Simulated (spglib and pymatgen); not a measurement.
A powder of AgAu3 is tetragonal.

Simulated powder pattern, Cu Kα, λ = 1.54184 Å (kinematic, ideal powder, no thermal factors, no anomalous dispersion; the 18 strongest lines at most, above 1 %, up to 2θ = 90°):

```json
[
 {"2θ (°)": "21.39", "I/Imax (%)": "1.4"},
 {"2θ (°)": "24.18", "I/Imax (%)": "4.3"},
 {"2θ (°)": "30.80", "I/Imax (%)": "1.2"},
 {"2θ (°)": "37.81", "I/Imax (%)": "100"},
 {"2θ (°)": "39.24", "I/Imax (%)": "1.4"},
 {"2θ (°)": "43.57", "I/Imax (%)": "17"},
 {"2θ (°)": "44.12", "I/Imax (%)": "32"},
 {"2θ (°)": "50.94", "I/Imax (%)": "1.4"},
 {"2θ (°)": "63.75", "I/Imax (%)": "22"},
 {"2θ (°)": "64.17", "I/Imax (%)": "11"},
 {"2θ (°)": "76.17", "I/Imax (%)": "13"},
 {"2θ (°)": "76.95", "I/Imax (%)": "26"},
 {"2θ (°)": "80.78", "I/Imax (%)": "11"}
]
```

Index the lines and give the lattice centring and cell parameters.

Centring I, a = 4.105 Å, b = 4.105 Å, c = 8.309 Å, α = 90.00°, β = 90.00°, γ = 90.00°. Lines: 21.39° (002), 24.18° (101), 30.80° (110), 37.81° (112), 39.24° (103), 43.57° (004), 44.12° (200), 50.94° (211), 63.75° (204), 64.17° (220), 76.17° (116), 76.95° (312), 80.78° (224). The structure behind the pattern has space group I4/mmm (No. 139); the lines alone need not fix it.

Coordinates from mp-1183224 of the Materials Project (computed, not measured). (spglib and pymatgen; tolerance 0.01 Å.)
